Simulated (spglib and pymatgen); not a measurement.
Simulated powder pattern, Fe Kα, λ = 1.93735 Å (kinematic, ideal powder, no thermal factors, no anomalous dispersion; the 14 strongest lines at most, above 1 %, up to 2θ = 90°):

```tsv
2θ (°)	I/Imax (%)
19.74	43
22.99	33
26.97	36
33.23	27
33.64	37
35.33	45
35.64	36
40.10	34
41.07	100
43.17	37
49.40	34
50.24	22
52.33	35
54.49	26
```

**Question.** Which structure gives this pattern?
A) Yb2SiO5, C2/c (No. 15), a = 15.8347 Å, b = 6.3702 Å, c = 11.2081 Å, α = γ = 90.00°, β = 128.30°
B) Na2Si2O5, Pca2₁ (No. 29), a = 9.5362 Å, b = 5.6512 Å, c = 8.4635 Å, α = β = γ = 90.00°
C) Lu2SiO5, P2₁/c (No. 14), a = 8.9736 Å, b = 6.5443 Å, c = 6.5552 Å, α = γ = 90.00°, β = 100.02°
D) Na2Si2Se5, Cmcm (No. 63), a = 13.3597 Å, b = 13.3131 Å, c = 10.9617 Å, α = β = γ = 90.00°

**Answer.** B, Na2Si2O5, Pca2₁ (No. 29), a = 9.5362 Å, b = 5.6512 Å, c = 8.4635 Å, α = β = γ = 90.00°

Other candidates: Na2Si2Se5, DFT-relaxed, Materials Project mp-18562; Lu2SiO5, DFT-relaxed, Materials Project mp-18195; Yb2SiO5, DFT-relaxed, Materials Project mp-17702.

Structure: Materials Project mp-554856, relaxed with DFT. Analysis: spglib and pymatgen, 0.01 Å.
